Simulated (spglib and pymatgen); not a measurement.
**La$_{2}$O$_{3}$ in Ia-3**

Space group Ia-3 (No. 206); a = 11.3602 Å, b = 11.3602 Å, c = 11.3602 Å, α = 90.00°, β = 90.00°, γ = 90.00°

```csv
atom,site,symmetry,x,y,z
La,24d,2..,0.0000,0.2500,0.4715
La,8b,.-3.,0.2500,0.2500,0.2500
O,48e,1,0.1105,0.3521,0.1218
```

Problem. Can this crystal be polar, piezoelectric or chiral, and how many independent tensor components has it?

Solution. Point group: m-3
Centre of inversion: yes
Chiral (Sohncke) group: no
Spontaneous polarisation: forbidden
Dielectric tensor: 1 independent; non-zero ε11, ε22, ε33
Piezoelectric tensor: all zero
Elastic tensor: 3 independent; non-zero C11, C12, C13, C22, C23, C33, C44, C55, C66

(Cartesian frame: a along x, b in the xy plane; Voigt indices.)

Coordinates from mp-2292 of the Materials Project (computed, not measured). (spglib and pymatgen; tolerance 0.01 Å.)
